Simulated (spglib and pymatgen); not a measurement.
# Ca5(GaSb3)2 in Pbam

Space group Pbam (No. 55); a = 12.154 Å, b = 14.051 Å, c = 4.469 Å, α = 90.00°, β = 90.00°, γ = 90.00°

```csv
atom,site,symmetry,x,y,z
Ca,4h,..m,0.1725,0.0156,0.5000
Ca,2d,..2/m,0.0000,0.5000,0.5000
Ca,4h,..m,0.4082,0.2477,0.5000
Ga,4g,..m,0.1700,0.2112,0.0000
Sb,4g,..m,0.4762,0.4002,0.0000
Sb,4h,..m,0.1618,0.3212,0.5000
Sb,4g,..m,0.3439,0.0926,0.0000
```

Generate every atomic position in the conventional cell.

26 atoms, in fractional coordinates:

| atom | x | y | z |
|---|---|---|---|
| Ca | 0.1725 | 0.0156 | 0.5000 |
| Ca | 0.3275 | 0.5156 | 0.5000 |
| Ca | 0.6725 | 0.4844 | 0.5000 |
| Ca | 0.8275 | 0.9844 | 0.5000 |
| Ca | 0.0000 | 0.5000 | 0.5000 |
| Ca | 0.5000 | 0.0000 | 0.5000 |
| Ca | 0.0918 | 0.7477 | 0.5000 |
| Ca | 0.4082 | 0.2477 | 0.5000 |
| Ca | 0.5918 | 0.7523 | 0.5000 |
| Ca | 0.9082 | 0.2523 | 0.5000 |
| Ga | 0.1700 | 0.2112 | 0.0000 |
| Ga | 0.3300 | 0.7112 | 0.0000 |
| Ga | 0.6700 | 0.2888 | 0.0000 |
| Ga | 0.8300 | 0.7888 | 0.0000 |
| Sb | 0.0238 | 0.9002 | 0.0000 |
| Sb | 0.4762 | 0.4002 | 0.0000 |
| Sb | 0.5238 | 0.5998 | 0.0000 |
| Sb | 0.9762 | 0.0998 | 0.0000 |
| Sb | 0.1618 | 0.3212 | 0.5000 |
| Sb | 0.3382 | 0.8212 | 0.5000 |
| Sb | 0.6618 | 0.1788 | 0.5000 |
| Sb | 0.8382 | 0.6788 | 0.5000 |
| Sb | 0.1561 | 0.5926 | 0.0000 |
| Sb | 0.3439 | 0.0926 | 0.0000 |
| Sb | 0.6561 | 0.9074 | 0.0000 |
| Sb | 0.8439 | 0.4074 | 0.0000 |

Structure: Materials Project mp-17985, relaxed with DFT. (spglib and pymatgen; tolerance 0.01 Å.)
